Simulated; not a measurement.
Species: SiH₂I₂, charge 0, singlet. SiH2I2 (diiodosilane, SMILES [SiH2](I)I).
B3LYP-D3(BJ)/def2-TZVP minimum from the program:
```
Si
H 1 1.4727
H 1 1.4727 2 111.82
I 1 2.4488 2 108.30 3 -119.26
I 1 2.4488 2 108.30 3 119.26
```

Total energies in hartree. UHF or UKS for unpaired electrons; spin-orbit terms are left out. Cores are frozen in correlated methods (noble-gas shells, and filled d and f shells in the p block). Past Kr the def2 sets carry scalar-relativistic core potentials. Where a partner has so few electrons that a lower coupled-cluster level is exact, that level stands in. Spin-orbit terms, left out, reach several kcal/mol for Br and I, and more for heavier atoms.

| species | HF/def2-TZVPP | CCSD(T)/def2-TZVPP | HF/def2-QZVPP | CCSD(T)/def2-QZVPP | CCSD(T)/def2-SVP | CCSDT(Q)/def2-SVP |
|---|---|---|---|---|---|---|
| 1: SiH2I2 (diiodosilane, SMILES I[SiH2]I) | -883.51038 | -883.96716 | -883.52185 | -884.02934 | -883.71768 | -883.71914 |
| 2: Si (triplet) | -288.85084 | -288.92770 | -288.85873 | -288.93839 | -288.81556 | -288.81596 |
| 3: I (doublet) | -296.65857 | -296.79430 | -296.65973 | -296.81374 | -296.74085 | -296.74112 |
| 4: H (doublet) | -0.49981 | -0.49981 | -0.49998 | -0.49998 | -0.49928 | -0.49928 |

Problem. Work out the atomisation energy (electronic, to ground-state atoms) in kcal/mol: take Hartree-Fock from def2-QZVPP, extrapolate the CCSD(T) correlation energy as X^-3 (X = 3, 4), and add CCSDT(Q) - CCSD(T) in def2-SVP. 1 hartree = 627.51 kcal/mol.

Solution. 
Species 1: correlation (64·(-0.50749) - 27·(-0.45678))/37 = -0.54449; step -0.00146; E1 = -883.52185 + (-0.54449) + (-0.00146) = -884.06780
Species 2: correlation (64·(-0.07966) - 27·(-0.07686))/37 = -0.08170; step -0.00040; E2 = -288.85873 + (-0.08170) + (-0.00040) = -288.94083
Species 3: correlation (64·(-0.15401) - 27·(-0.13573))/37 = -0.16735; step -0.00027; E3 = -296.65973 + (-0.16735) + (-0.00027) = -296.82735
Species 4: correlation (64·(0.00000) - 27·(0.00000))/37 = 0.00000; step +0.00000; E4 = -0.49998 + (0.00000) + (+0.00000) = -0.49998
-1·E1 +1·E2 +2·E3 +2·E4 = 0.47231 hartree = 296.4 kcal/mol.
